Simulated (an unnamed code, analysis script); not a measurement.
# VAu4: E(M) from dE/dM

Runs at fixed total moment give both an energy and the field that holds the moment. Check by hand that one is the integral of the other for VAu4, and predict a withheld energy.

Program: the unnamed code. Level of theory: PBEsol, PAW set soft_1 (files made for PBE). Results are calculated unless marked as measured.

**1. The starting structure**

It takes space group I4/m (No. 87, tetragonal). The conventional cell has a = 6.491 Å, b = 6.491 Å, c = 4.030 Å, α = 90.00°, β = 90.00°, γ = 90.00°. Nearest to V lie 12 Au at 2.86 to 2.90 Å. Nearest to Au lie 9 Au at 2.83 to 2.98 Å and 3 V at 2.86 to 2.90 Å. Farther neighbours are not listed.

Coordinates:

```cif
data_structure
_symmetry_space_group_name_H-M 'P 1'
_symmetry_Int_Tables_number 1
_cell_length_a 5.0127
_cell_length_b 5.0127
_cell_length_c 5.0127
_cell_angle_alpha 99.299
_cell_angle_beta 99.299
_cell_angle_gamma 132.595
_cell_volume 84.90
loop_
_atom_site_label
_atom_site_type_symbol
_atom_site_fract_x
_atom_site_fract_y
_atom_site_fract_z
_atom_site_occupancy
V1 V 0.00000 0.00000 0.00000 1
Au2 Au 0.60342 0.20474 0.80816 1
Au3 Au 0.39658 0.79526 0.19184 1
Au4 Au 0.20474 0.39658 0.60133 1
Au5 Au 0.79526 0.60342 0.39867 1
```

The cell comes from the Materials Project, a database of computed structures, and the real compound, where it exists, may take another one.

**2. One of the runs**

The input, input.yaml:

```yaml
crystal:
  lattice:
    - [-3.2455251747, 3.2455251747, 2.01502802]
    - [3.2455251747, -3.2455251747, 2.01502802]
    - [3.2455251747, 3.2455251747, -2.01502802]
  atoms:
    - { symbol: V, position: [0.0, 0.0, 0.0], spin: 0.275 }
    - { symbol: Au, position: [0.60341642, 0.20474355, 0.80815997] }
    - { symbol: Au, position: [0.39658358, 0.79525645, 0.19184003] }
    - { symbol: Au, position: [0.20474355, 0.39658358, 0.60132713] }
    - { symbol: Au, position: [0.79525645, 0.60341642, 0.39867287] }
magnetization:
  spin_polarized: true
  initial_magnetization: 0.275
  spin_locking: { lock_magnetization: hard }
kpoints:
  mp_grid: { grid: [11, 11, 11] }
hamiltonian:
  xc: pbesol
  pseudopotentials: { kind: paw, paw: { folder: soft_1 }, xc_functional: pbe }
scf:
  occupations: { method: fermi_dirac, width: 0.05 }
  max_iter: 120
  convergence: { dr2_threshold: 1.0e-08 }
  lower_state_search: "off"
basis:
  ecutwfc: 420.0
```

Launch:

```bash
> dft run input.yaml --threads 1 --pin off --max-ram 2560MiB --backend cpu --events-out ev --progress --plain --runs-dir out
```

Numbers of over 12 decimals in the logs are rounded to 6 here.

The program printed:

```text
Engine: dft, x86_64-unknown-linux-gnu
Pseudopotentials: kind: paw
Pseudopotential: V, paw, valence charge 13, recommended cutoff 420 eV (normal), soft_1/V.paw
Pseudopotential: Au, paw, valence charge 19, recommended cutoff 420 eV (normal), soft_1/Au.paw
Functional definition: PBEsol
  exchange = pbesol_x
  correlation = pbesol_c
Crystal: 5 atoms, lattice volume = 84.901 Å³
[...]
E_nonlocal   = 484.773951
  E_hartree    = 3465.269274
  E_xc         = -969.091332
  E_vxc        = -1187.250957  (∫ρ·V_xc dr)
  E_paw        = -39457.146295  (= ΣΔE_a)
  E_vpaw       = -1799.641838  (= ΣTr[D̂ρ^β])
  E_aug_tail   = 0.007579  (compensation charges beyond the density's cutoff)
  E_ewald      = -12934.066148
  E_core_change = 1.387787  (= ΣΔE_core)
  E_smearing   = -0.056666  (= −TS)
  E_closure    = -0.000000  (closes the sum)
  Σ components = -54920.412326   (vs F -54920.412326, Δ=0.00e0)
[key lines of the parts left out:]
SCF converged after 17 iterations
Magnetization: 0.2750 μB (44.6375 up, 44.3625 down)
Free energy (F): -54920.412326 eV
Fermi energy:    19.353447 (↑ 19.246321, ↓ 19.460574) eV
```

Elapsed: 5.1 min, on 1 thread of Intel Xeon at 2.50GHz (Skylake/Cascade Lake), shared host; peak memory 1.2 GiB.

**3. The table**

The runs differ in the fixed total moment M alone. Energies count from a run without spin. The field is B = (E_F↑ − E_F↓)/2μB.

| M (μB a cell) | E (meV a cell) | B (T) |
| --- | --- | --- |
| 0.275 | -27.00 | -1851 |
| 0.551 | -64.62 | -2832 |
| 0.826 | -116.11 | -3590 |
| 1.101 | -176.61 | -3884 |
| 1.377 | -232.33 | -2878 |
| 1.652 | ? | -1447 |
| 1.927 | -277.39 | 134 |
| 2.203 | -261.35 | 1753 |
| 2.478 | -223.50 | 2999 |

Wanted: E at M = 1.652 μB.

**4. The relation**

Moving δN electrons from the down to the up channel costs (E_F↑ − E_F↓) δN and raises M by 2 μB δN, so dE/dM = (E_F↑ − E_F↓)/2μB = B, and one tesla is 0.05788 meV per μB. Between neighbours the trapezoid rule gives ΔE ≈ ½ (B₁ + B₂) ΔM × 0.05788:

| from M | to M | ΔE by the rule (meV) | ΔE of the runs (meV) |
| --- | --- | --- | --- |
| 0.275 | 0.551 | -37.40 | -37.62 |
| 0.551 | 0.826 | -51.11 | -51.48 |
| 0.826 | 1.101 | -59.49 | -60.50 |
| 1.101 | 1.377 | -54.01 | -55.72 |
| 1.377 | 1.652 | -34.42 | ? |
| 1.652 | 1.927 | -10.45 | ? |
| 1.927 | 2.203 | 15.07 | 16.05 |
| 2.203 | 2.478 | 37.83 | 37.85 |

So E(1.652) ≈ -232.33 + ½ × (-2878 + -1447) × 0.275 × 0.05788 = -266.7 meV.

**5. Where the field vanishes**

B changes sign from negative to positive between 1.652 and 1.927 μB, a minimum of E. Linear interpolation puts B = 0 at M = 1.652 + 1447 × 0.275 / 1580 = 1.90 μB.

**6. Results**

```
predicted energy                           : -267 meV
computed energy                            : -266 meV
moment at B = 0, by hand and by a free run : 1.90 and 1.91 μB
```

What this shows: The rule predicts -266.7 meV, and the run gave -266.4 meV; the trapezoid rule takes B as linear between the points. A free run settled at 1.91 μB, against 1.90 μB by hand. From M = 0, with E = 0 and B = 0, the rule would give -15 meV at the first row against -27.0, so these runs don't join the state without spin smoothly. Only parallel starts were used; spin–orbit coupling and spin fluctuations are left out. Energies are free energies at a smearing of 0.05 eV, and with partly filled levels differences shift, at times strongly, as the smearing goes to zero. In doubt: the program's search for lower states was switched off, so a lower magnetic state than those reached may exist.

[Logs and program files are shortened in this print: banners, set-up blocks, solver, clock and traceback lines can be left out without a mark of their own.]

[Logs are printed without paths, hosts, clocks, repeated set-up lines and the standing remarks that a program may print on its own settings, such as how far it seeks lower states.]

[Hosts, paths, dates, database ids (printed as entryN), source tags and the programs' standing remarks are cut or masked in the printed files.]
